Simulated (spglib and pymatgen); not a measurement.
```
CELL_PARAMETERS angstrom
      5.82573    -2.56644     0.00000
      5.82573     2.56644     0.00000
     -1.88320     0.00000     6.40849
ATOMIC_POSITIONS crystal
  Sr 0.17057 0.17057 0.21670
  Sr 0.82943 0.82943 0.78330
  Cu 0.50000 0.50000 0.50000
  P  0.85751 0.85751 0.28987
  P  0.14249 0.14249 0.71013
  O  0.88559 0.37585 0.56350
  O  0.11441 0.62415 0.43650
  O  0.62415 0.11441 0.43650
  O  0.37585 0.88559 0.56350
  O  0.72870 0.72870 0.14154
  O  0.27130 0.27130 0.85846
  O  0.04968 0.04968 0.83235
  O  0.95032 0.95032 0.16765
```

Problem. Give the reciprocal lattice vectors (with 2π) and the volume of the Brillouin zone.

Solution. rows in 1/Å:
```
 0.5393  -1.2241   0.1585
 0.5393   1.2241   0.1585
 0.0000   0.0000   0.9804
```

Zone volume 1.294 Å⁻³.

Problem. How many irreducible k-points remain of a Γ-centred 8×8×6 mesh, with time reversal?

Solution. 114 of 384.

Coordinates from mp-10950 of the Materials Project (computed, not measured). Analysis: spglib and pymatgen, 0.01 Å.
